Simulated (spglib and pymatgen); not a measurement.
## VCu₃Te₄ structure problem

```
VCu3Te4
1.0
    5.89521     0.00000     0.00000
    0.00000     5.89521     0.00000
    0.00000     0.00000     5.89521
V Cu Te
1 3 4
Direct
  0.00000   0.00000   0.00000
  0.00000   0.00000   0.50000
  0.50000   0.00000   0.00000
  0.00000   0.50000   0.00000
  0.74905   0.74905   0.25095
  0.74905   0.25095   0.74905
  0.25095   0.25095   0.25095
  0.25095   0.74905   0.74905
```

### Question
Give the reciprocal lattice vectors (with 2π) and the volume of the Brillouin zone.

### Answer
rows in 1/Å:
```
1.0658  0.0000  0.0000
0.0000  1.0658  0.0000
0.0000  0.0000  1.0658
```

Zone volume 1.211 Å⁻³.

### Question
How many irreducible k-points remain of a Γ-centred 4×4×4 mesh, with time reversal?

### Answer
10 of 64.

### Question
Give a standard band path and its points in this reciprocal basis.

### Answer
This is not unique; one that fits is the path of Hinuma et al. (seekpath, lattice type cP2): Γ–X, X–M, M–Γ, Γ–R, R–X, R–M.

```
point      k1      k2      k3
-----  ------  ------  ------
Γ      0.0000  0.0000  0.0000
X      0.0000  0.5000  0.0000
M      0.5000  0.5000  0.0000
R      0.5000  0.5000  0.5000
```

Coordinates from mp-991652 of the Materials Project (computed, not measured). (spglib and pymatgen; tolerance 0.01 Å.)
